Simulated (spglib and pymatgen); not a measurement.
# Nd3AlFeS7 in P6₃

```cif
data_Al2Fe2Nd6S14
_chemical_formula_sum 'Nd6 Al2 Fe2 S14'
_space_group_name_H-M_alt 'P63'
_space_group_IT_number 173
_space_group_name_Hall 'P 6c'
_cell_length_a 9.81537
_cell_length_b 9.81537
_cell_length_c 6.24414
_cell_angle_alpha 90.000
_cell_angle_beta 90.000
_cell_angle_gamma 120.000
loop_
_atom_site_label
_atom_site_type_symbol
_atom_site_symmetry_multiplicity
_atom_site_Wyckoff_symbol
_atom_site_fract_x
_atom_site_fract_y
_atom_site_fract_z
_atom_site_occupancy
Nd1 Nd 6 c 0.21969 0.37339 0.27679 1
Al1 Al 2 b 0.66667 0.33333 0.35051 1
Fe1 Fe 2 a 0.00000 0.00000 0.43366 1
S1 S 6 c 0.21040 0.08824 0.18110 1
S2 S 6 c 0.56994 0.09112 0.49544 1
S3 S 2 b 0.33333 0.66667 0.49176 1
```

Question: Which tensor components does the point group allow?

Answer: 
* **Point group**: 6
* **Centre of inversion**: no
* **Chiral (Sohncke) group**: yes
* **Spontaneous polarisation**: allowed, components z
* **Dielectric tensor**: 2 independent; non-zero ε11, ε22, ε33
* **Piezoelectric tensor**: 4 independent; non-zero d14, d15, d24, d25, d31, d32, d33
* **Elastic tensor**: 5 independent; non-zero C11, C12, C13, C22, C23, C33, C44, C55, C66

(Cartesian frame: a along x, b in the xy plane; Voigt indices.)

Coordinates from mp-1190721 of the Materials Project (computed, not measured). Worked out with spglib and pymatgen to 0.01 Å.
